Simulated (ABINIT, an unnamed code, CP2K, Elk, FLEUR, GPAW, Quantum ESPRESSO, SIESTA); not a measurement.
**One structure in several programs: LiBr (Fm-3m, 2 atoms in the cell)**

Self-consistent single point.

```
CELL_PARAMETERS angstrom
      0.00000     2.75999     2.75999
      2.75999     0.00000     2.75999
      2.75999     2.75999     0.00000
ATOMIC_POSITIONS crystal
  Li 0.00000 0.00000 0.00000
  Br 0.50000 0.50000 0.50000
```

Shared settings, as the unnamed code writes them: kpoints.mp_grid.grid = 10 10 10; scf.occupations.method = fermi_dirac; scf.occupations.width = 0.02 eV. Potentials and cutoffs stand in the table.

```csv
code,model,pressure (GPa),gap on the mesh (eV),cutoff
ABINIT,"PBEsol, norm-conserving pseudopotentials (PseudoDojo nc-sr-04 PBEsol standard)",-1.54,4.719,74 Ry
unnamed code,"PBEsol, default PAW files made with PBE",-1.52,4.719,default
CP2K,"PBEsol, GPW, DZVP-MOLOPT-SR-GTH basis, GTH-PBE potentials (GTH_POTENTIALS)",-1.06,4.644,grid 400 Ry
FLEUR,"PBEsol, all-electron FLAPW (FLEUR), scalar-relativistic valence",–,4.903,Kmax 4.6 1/bohr
SIESTA,"GGA PBEsol, numerical atomic orbitals DZP, PseudoDojo PBEsol standard norm-conserving potentials (rewritten from UPF to PSML)",-1.48,4.976,grid 350 Ry
GPAW,"PBEsol, GPAW PAW datasets PBEsol (made by gpaw-setup)",-1.46,4.726,600 eV
Elk,"PBEsol, all-electron FP-LAPW, Elk's shipped species files, APW+lo basis with extra local orbitals",–,4.722,rgkmax 7.5
Quantum ESPRESSO,"PBEsol, SSSP 1.1.2 efficiency (PBE) pseudopotentials",-1.51,4.710,40 Ry
```

A dash marks a value that a program does not give, or that is left out as unsure.

Gaps are read on the mesh.

The spread over the programs that give each value: pressure within 0.48 GPa; gap on the mesh within 0.332 eV.

CP2K and SIESTA use small atom-centred bases, whose incompleteness enters pressures, forces and empty levels differently from a plane-wave cutoff. FLEUR and Elk treat all electrons, but the usual bases taken here (sphere radii, linearisation, local orbitals, empty states) were not tested for convergence, so the values are no reference for the others. The unnamed code's pressure is given at a fixed set of plane waves, as the other plane-wave codes print theirs. In the gap, FLEUR (by 0.184) and SIESTA (by 0.257) lie more than 0.12 eV from the median of the plane-wave programs.

The starting cell comes from a database of computed structures (which also holds hypothetical and non-ambient phases and stackings), without a prior relaxation at this level. Its lattice was rescaled by a random factor within 2.5 % of one.

Keys are those of the unnamed code.
